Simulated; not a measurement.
Br4Ge (SMILES [Br][Ge]([Br])([Br])[Br]), singlet, geometry from GFN2-xTB; the program with HF/cc-pVDZ.

Here is a job for the program.
Input for the program:
```yaml
crystal:
  periodic: [false, false, false]
  atoms:
    - {symbol: Br, position_ang: [2.02535694, -0.86834349, 0.82053862]}
    - {symbol: Ge, position_ang: [0.00000000, 0.00000000, -0.00000000]}
    - {symbol: Br, position_ang: [-1.12672042, -1.66192741, -1.22387628]}
    - {symbol: Br, position_ang: [-1.34295025, 0.69271028, 1.80166919]}
    - {symbol: Br, position_ang: [0.44431373, 1.83756062, -1.39833153]}
basis:
  gaussian:
    orbitals: cc-pVDZ
hamiltonian:
  xc: hf
scf: {lower_state_search: full}
```

Task: Predict the main parts of the log of this run.

Result: 
```
Functional definition: HF
1589 factors; integrals over basis functions are off by at most 6.0e-4 eV
mean field evaluation 1: about -336468.0623 eV, gradient 2.5e1 eV
mean field evaluation 2: about -336468.0664 eV, gradient 2.5e1 eV
mean field evaluation 4: about -336470.2369 eV, gradient 1.6e0 eV
mean field evaluation 8: about -336470.2577 eV, gradient 5.5e-2 eV
mean field -336470.25777221 eV, -12365.0539053965 hartree, gradient 1.1e-5 eV, S^2 0.000000; 0 other end points of the search recorded, 0 dependent functions left out
reference -336470.25777221 eV, -12365.0539053965 hartree; 86, 86 occupied and 49, 49 virtual orbitals, 1589 factors
Total energy: -336470.25777221 eV, -12365.0539053965 hartree
```
